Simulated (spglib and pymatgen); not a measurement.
Space group P6₃/mmc (No. 194); a = b = 6.0093 Å, c = 14.7208 Å, α = β = 90.00°, γ = 120.00°

```
atom  site  symmetry       x       y       z
----  ----  --------  ------  ------  ------
Ba      4f       3m.  0.6667  0.3333  0.0981
Ba      2b      -6m2  0.0000  0.0000  0.2500
Eu      2a      -3m.  0.0000  0.0000  0.0000
Ru      4f       3m.  0.3333  0.6667  0.1653
O      12k       .m.  0.1789  0.3578  0.0914
O       6h       mm2  0.0174  0.5087  0.2500
```

The cell is strained by -3 % along [111]; perpendicular directions and fractional coordinates are kept.

### Question
Which space group has the crystal after this change?

### Answer
Monoclinic, point group 2/m (order 4, from 24), Pearson symbol mS60. Geometry alone; nothing is said of energy. Sites in one of the equivalent settings:

Space group C2/c (No. 15); a = 5.984 Å, b = 10.408 Å, c = 14.343 Å, α = γ = 90.00°, β = 91.22°

```json
[
 {"atom": "Ba", "site": "8f", "symmetry": "1", "x": "0.0000", "y": "0.6667", "z": "0.0981"},
 {"atom": "Ba", "site": "4e", "symmetry": "2", "x": "0.0000", "y": "0.0000", "z": "0.2500"},
 {"atom": "Eu", "site": "4a", "symmetry": "-1", "x": "0.0000", "y": "0.0000", "z": "0.0000"},
 {"atom": "Ru", "site": "8f", "symmetry": "1", "x": "0.0000", "y": "0.3333", "z": "0.1653"},
 {"atom": "O", "site": "8f", "symmetry": "1", "x": "0.2684", "y": "0.0895", "z": "0.5914"},
 {"atom": "O", "site": "8f", "symmetry": "1", "x": "0.0000", "y": "0.1789", "z": "0.0914"},
 {"atom": "O", "site": "8f", "symmetry": "1", "x": "0.2316", "y": "0.4105", "z": "0.0914"},
 {"atom": "O", "site": "8f", "symmetry": "1", "x": "0.2369", "y": "0.2544", "z": "0.2500"},
 {"atom": "O", "site": "4e", "symmetry": "2", "x": "0.0000", "y": "0.4913", "z": "0.2500"}
]
```

Coordinates from mp-556259 of the Materials Project (computed, not measured). Analysis: spglib and pymatgen, 0.01 Å.
